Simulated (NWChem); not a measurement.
# C₃H₄ClF; SMILES C/C=C(\F)Cl

```xyz
9

C     -0.3309     2.3937     0.0000
C     -0.7349     0.9474     0.0000
C      0.1318    -0.0599     0.0000
F      1.4592     0.1113     0.0000
Cl    -0.2961    -1.7477     0.0000
H     -0.7302     2.9099    -0.8824
H      0.7558     2.5053     0.0000
H     -0.7302     2.9099     0.8824
H     -1.7905     0.6971     0.0000
```
Atoms are numbered in this order, from 1.

Results from NWChem. Medium grid unless said otherwise, to which SCAN and Minnesota functionals are sensitive. Structure relaxed at the B3LYP/6-31G* (spherical d) level. B3LYP is NWChem's, with the RPA form of VWN correlation.

**Question.** Order these by “highest occupied level (eV)”, lowest first: TPSSh/def2-SVP; Hartree-Fock/def2-SVP; PBE/def2-SVP; PBE0/def2-SVP.

**Answer.** Hartree-Fock/def2-SVP (-9.94), PBE0/def2-SVP (-7.15), TPSSh/def2-SVP (-6.47), PBE/def2-SVP (-5.84)
